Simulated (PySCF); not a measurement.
Gas-phase reaction: 2 SiHBr₃ + 4 F ⇌ 2 SiHF₂ + 3 Br₂

Energies from PySCF (xtb for GFN2), thermal terms from the rigid-rotor harmonic-oscillator model, ideal gas at 1 bar. † marks an energy on the PBE0/def2-TZVP geometry and frequencies; other levels use their own. MP2 freezes the core. Open shells (unrestricted): F (multiplicity 2, electronic degeneracy 6), SiHF₂ (multiplicity 2); the rest are closed-shell singlets. GFN2 has no spin-polarisation term. Spin-orbit splitting is ignored; it lowers the true energy and changes the entropy of F. Br: all electrons, no relativistic terms. SiHF₂: computed as isolated molecules; such fragments, hydroxides, amides, oligomers or adducts are transient or little studied in the gas. MP2 isn't extrapolated to the basis-set limit; its ΔH°(298 K) is -656.0 kJ in def2-SVP and -784.6 kJ in def2-TZVPP. The harmonic model lacks anharmonicity and excited electronic states, which grow with temperature; levels with a mode under 35 cm⁻¹ are left out. Soft modes under 120 cm⁻¹ make the harmonic entropy rough for SiHBr₃.

ΔH° and ΔS° at 298 K: GFN2-xTB -874 kJ, -63 J/K; HF/def2-TZVP† -353 kJ, -63 J/K; MP2/def2-SVP† -656 kJ, -63 J/K; PBE/def2-TZVP† -874 kJ, -63 J/K; PBE0/def2-QZVP† -767 kJ, -63 J/K.

With the heat capacities included, give log10 K (1 bar) at 500, 600, 1600, 1800, 2500 K from GFN2-xTB, HF/def2-TZVP†, MP2/def2-SVP†, PBE/def2-TZVP†, PBE0/def2-QZVP†.


```csv
T (K),GFN2-xTB,HF/def2-TZVP†,MP2/def2-SVP†,PBE/def2-TZVP†,PBE0/def2-QZVP†
500,87.9,33.4,65.0,87.9,76.6
600,72.5,27.1,53.5,72.5,63.1
1600,24.1,6.9,16.8,24.0,20.4
1800,20.8,5.5,14.3,20.7,17.5
2500,13.3,2.3,8.6,13.2,10.9
```
